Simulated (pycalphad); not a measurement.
Effect of Al content in Mg-Al-Zn-Cu

CALPHAD calculation (pycalphad, COST 507 light-alloy database (1999)), 1 atm. The data set is of 1999 and partly superseded. Not assessed as a whole: an extrapolation from subsystems, which can miss ternary compounds. Phase fractions are per mole of atoms. Diffusion is slow at the low end, where real alloys seldom reach equilibrium.

```
alloy                           liquidus (K)  first solid  solidus (K)                         phases at 350 K
------------------------------  ------------  -----------  -----------  --------------------------------------
Mg-0.07Al-7.29Zn-0.67Cu (at.%)           857          hcp          640                     hcp 0.85, MGZN 0.15
Mg-0.21Al-7.29Zn-0.67Cu (at.%)           856          hcp          639  hcp 0.85, MGZN 0.15, QPHASE under 0.01
Mg-0.28Al-7.29Zn-0.67Cu (at.%)           855          hcp          639  hcp 0.85, MGZN 0.15, QPHASE under 0.01
Mg-0.56Al-7.29Zn-0.67Cu (at.%)           853          hcp          636        hcp 0.84, MGZN 0.15, QPHASE 0.01
Mg-0.84Al-7.29Zn-0.67Cu (at.%)           852          hcp          634        hcp 0.84, MGZN 0.15, QPHASE 0.01
Mg-1.12Al-7.29Zn-0.67Cu (at.%)           850          hcp          632        hcp 0.84, MGZN 0.15, QPHASE 0.02
```

Database names, with the compositions (at.%) that they take in these runs: MGZN: Zn 46-49 Mg 48 Cu 2-6 Al 0-2; QPHASE: Al 44 Mg 38 Cu 19.
